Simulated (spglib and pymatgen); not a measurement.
Space group P2₁/c (No. 14); a = 5.8468 Å, b = 5.9630 Å, c = 10.1655 Å, α = 90.00°, β = 125.09°, γ = 90.00°

```
atom  site  symmetry       x       y       z
----  ----  --------  ------  ------  ------
Sr      4e         1  0.7391  0.4568  0.2488
Yb      2b        -1  0.5000  0.5000  0.5000
Ta      2c        -1  0.0000  0.0000  0.5000
O       4e         1  0.3165  0.6930  0.0423
O       4e         1  0.2367  0.2263  0.0486
O       4e         1  0.1448  0.5292  0.2320
```

Problem. List the spots of the zero-order Laue zone for the beam along [210].

Solution. one of each Friedel pair, out to 0.83 1/Å (kinematic intensities, thin crystal, no double diffraction; above 0.5 % of the strongest):

| hkl | g (1/Å) | d (Å) | I (%) |
|---|---|---|---|
| 002 | 0.240 | 4.159 | 6.0 |
| 1 -2 -1 | 0.376 | 2.656 | 0.6 |
| 1 -2 0 | 0.395 | 2.530 | 0.8 |
| 1 -2 -2 | 0.395 | 2.530 | 0.9 |
| 1 -2 1 | 0.447 | 2.239 | 1.7 |
| 1 -2 -3 | 0.447 | 2.238 | 1.1 |
| 004 | 0.481 | 2.080 | 100 |
| 1 -2 -4 | 0.521 | 1.918 | 1.4 |
| 1 -2 4 | 0.709 | 1.410 | 2.7 |
| 1 -2 -6 | 0.709 | 1.410 | 1.1 |
| 2 -4 -2 | 0.753 | 1.328 | 16 |
| 2 -4 -1 | 0.762 | 1.311 | 2.2 |
| 2 -4 -3 | 0.763 | 1.311 | 1.6 |
| 2 -4 0 | 0.790 | 1.265 | 2.2 |
| 2 -4 -4 | 0.790 | 1.265 | 2.8 |
| 2 -4 1 | 0.835 | 1.198 | 4.5 |

Coordinates from mp-1105266 of the Materials Project (computed, not measured). (spglib and pymatgen; tolerance 0.01 Å.)
